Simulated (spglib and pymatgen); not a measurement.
```cif
data_Bi10Mn2Pr6
_chemical_formula_sum 'Pr6 Mn2 Bi10'
_space_group_name_H-M_alt 'P63/mcm'
_space_group_IT_number 193
_space_group_name_Hall '-P 6c 2'
_cell_length_a 9.72924
_cell_length_b 9.72924
_cell_length_c 6.53016
_cell_angle_alpha 90.000
_cell_angle_beta 90.000
_cell_angle_gamma 120.000
loop_
_atom_site_label
_atom_site_type_symbol
_atom_site_symmetry_multiplicity
_atom_site_Wyckoff_symbol
_atom_site_fract_x
_atom_site_fract_y
_atom_site_fract_z
_atom_site_occupancy
Pr1 Pr 6 g 0.37936 0.37936 0.25000 1
Mn1 Mn 2 b 0.00000 0.00000 0.00000 1
Bi1 Bi 6 g 0.25426 0.25426 0.75000 1
Bi2 Bi 4 d 0.33333 0.66667 0.00000 1
```

Decompose the zone-centre vibrations into irreducible representations and say which are IR or Raman active.

Point group 6/mmm, 18 atoms in the primitive cell, 54 modes. Γ = 2A1g + 3A2g + B1g + 2B2g + 3E1g + 5E2g + 4A2u + 4B1u + 2B2u + 6E1u + 4E2u. Acoustic: A2u + E1u. IR active: 3A2u + 5E1u. Raman active: 2A1g + 3E1g + 5E2g. Silent: 3A2g + B1g + 2B2g + 4B1u + 2B2u + 4E2u. (Labels as in phonopy's character tables, standard setting.)

The structure is the DFT-relaxed one (GGA, GGA+U or r2SCAN) of Materials Project entry mp-569791. Worked out with spglib and pymatgen to 0.01 Å.
